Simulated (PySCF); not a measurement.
Gas-phase reaction: 4 C3H6 (cyclic) + 3 Ge2H6 = 3 GeH2 + 3 Ge(CH3)4

Energies from PySCF, thermal terms from the rigid-rotor harmonic-oscillator model, ideal gas at 1 bar. † marks an energy on the PBE0/def2-TZVP geometry and frequencies; other levels use their own. CCSD(T) freezes the core. 6-31G* has spherical d functions here. All species are closed-shell singlets. Ge: all electrons, no relativistic terms. GeH2: computed as isolated molecules; such fragments, hydroxides, amides, oligomers or adducts are transient or little studied in the gas. CCSD(T) isn't extrapolated to the basis-set limit. The harmonic model lacks anharmonicity and excited electronic states, which grow with temperature; levels with a mode under 35 cm⁻¹ are left out. Internal rotation in Ge2H6, Ge(CH3)4 is treated as a harmonic vibration of one conformer, which makes the entropy rough.

ΔH° and ΔS° at 298 K: CCSD(T)/def2-SVP† -138 kJ, -53 J/K; HF/6-31G* -164 kJ, -61 J/K; HF/def2-TZVP† -205 kJ, -53 J/K; PBE/def2-SVP -106 kJ, -51 J/K; PBE/def2-TZVP† -162 kJ, -53 J/K.

Q: With the heat capacities included, give log10 K (1 bar) at 500, 600, 800, 1600, 2000 K from CCSD(T)/def2-SVP†, HF/6-31G*, HF/def2-TZVP†, PBE/def2-SVP, PBE/def2-TZVP†.

A: 
| T (K) | CCSD(T)/def2-SVP† | HF/6-31G* | HF/def2-TZVP† | PBE/def2-SVP | PBE/def2-TZVP† |
|---|---|---|---|---|---|
| 500 | 12.1 | 14.4 | 19.1 | 8.8 | 14.6 |
| 600 | 9.9 | 11.8 | 15.7 | 7.2 | 12.0 |
| 800 | 7.3 | 8.7 | 11.7 | 5.2 | 8.9 |
| 1600 | 3.5 | 4.0 | 5.6 | 2.4 | 4.2 |
| 2000 | 2.7 | 3.1 | 4.4 | 1.8 | 3.3 |
